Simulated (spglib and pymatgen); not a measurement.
Film: Sr2BBrN2, R-3m, hexagonal axes (No. 166), a = b = 4.1492 Å, c = 26.6875 Å, α = β = 90.00°, γ = 120.00°.

Substrate: CaF2, Fm-3m (No. 225), a = b = c = 5.5160 Å, α = β = γ = 90.00°; face (111).

Q: How well do low-index faces of Sr2BBrN2 match CaF2 (111)? Give a small common cell within about 3 % in length and 1 % in angle.

A: This is not unique; one that fits is lattice matching after Zur and McGill, cells up to 250 Å², about 3 % in length and 1 % in angle, strain as put on the film; geometry alone, chemistry at the interface ignored.

| film face | film meshes | substrate meshes | area (Å²) | side 1 (Å) | side 2 (Å) | angle (°) | strain 1 (%) | strain 2 (%) |
|---|---|---|---|---|---|---|---|---|
| (001) | 12 | 13 | 171.3 | 14.06 | 14.06 | 60.0 | -2.2 | -2.2 |
| (100) | none | – | – | – | – | – | – | – |
| (110) | none | – | – | – | – | – | – | – |
| (012) | none | – | – | – | – | – | – | – |

CaF2: The structure is the DFT-relaxed one (GGA, GGA+U or r2SCAN) of Materials Project entry mp-2741.

Structure: Materials Project mp-1077553, relaxed with DFT. Analysis: spglib and pymatgen, 0.01 Å.
